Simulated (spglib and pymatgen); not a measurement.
```
CELL_PARAMETERS angstrom
     11.23063     0.00000     0.00000
      0.00000     4.13698     0.00000
      0.00000     0.00000    11.65318
ATOMIC_POSITIONS crystal
  Sr 0.31866 0.25000 0.99233
  Sr 0.68134 0.75000 0.00767
  Sr 0.18134 0.75000 0.49233
  Sr 0.81866 0.25000 0.50767
  La 0.48974 0.25000 0.31686
  La 0.51026 0.75000 0.68314
  La 0.01026 0.75000 0.81686
  La 0.98974 0.25000 0.18314
  Cu 0.24475 0.25000 0.71165
  Cu 0.75525 0.75000 0.28835
  Cu 0.25525 0.75000 0.21165
  Cu 0.74475 0.25000 0.78835
  S  0.22356 0.25000 0.30431
  S  0.77644 0.75000 0.69569
  S  0.27644 0.75000 0.80431
  S  0.72356 0.25000 0.19569
  S  0.05082 0.25000 0.64120
  S  0.94918 0.75000 0.35880
  S  0.44918 0.75000 0.14120
  S  0.55082 0.25000 0.85880
  S  0.38376 0.25000 0.55867
  S  0.61624 0.75000 0.44133
  S  0.11624 0.75000 0.05867
  S  0.88376 0.25000 0.94133
```

Task: Compute the reciprocal basis b1, b2, b3 (a_i·b_j = 2π δ_ij).

Result: rows in 1/Å:
```
0.5595  0.0000  0.0000
0.0000  1.5188  0.0000
0.0000  0.0000  0.5392
```

Zone volume 0.4581 Å⁻³.

Task: Reduce the Γ-centred 3×8×3 Monkhorst–Pack mesh by symmetry and time reversal: how many points are left?

Result: 20 of 72.

Coordinates from mp-1218223 of the Materials Project (computed, not measured). By spglib and pymatgen, symprec 0.01 Å.
